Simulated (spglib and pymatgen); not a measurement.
# Sc₃TlB: a form to analyse

```yaml
crystal:
  lattice:
    - [4.69024, 0.00000, 0.00000]
    - [0.00000, 4.69024, 0.00000]
    - [0.00000, 0.00000, 4.69024]
  atoms:
    - { symbol: Sc, position: [0.00000, 0.50000, 0.50000] }
    - { symbol: Sc, position: [0.50000, 0.00000, 0.50000] }
    - { symbol: Sc, position: [0.50000, 0.50000, 0.00000] }
    - { symbol: Tl, position: [0.00000, 0.00000, 0.00000] }
    - { symbol: B, position: [0.50000, 0.50000, 0.50000] }
```

Compute the reciprocal basis b1, b2, b3 (a_i·b_j = 2π δ_ij).

rows in 1/Å:
```
1.3396  0.0000  0.0000
0.0000  1.3396  0.0000
0.0000  0.0000  1.3396
```

Zone volume 2.404 Å⁻³.

How many irreducible k-points remain of a Γ-centred 10×10×10 mesh, with time reversal?

56 of 1000.

Give a standard band path and its points in this reciprocal basis.

This is not unique; one that fits is the path of Hinuma et al. (seekpath, lattice type cP2): Γ–X, X–M, M–Γ, Γ–R, R–X, R–M.

```
point      k1      k2      k3
-----  ------  ------  ------
Γ      0.0000  0.0000  0.0000
X      0.0000  0.5000  0.0000
M      0.5000  0.5000  0.0000
R      0.5000  0.5000  0.5000
```

Structure: Materials Project mp-10140, relaxed with DFT. Analysis: spglib and pymatgen, 0.01 Å.
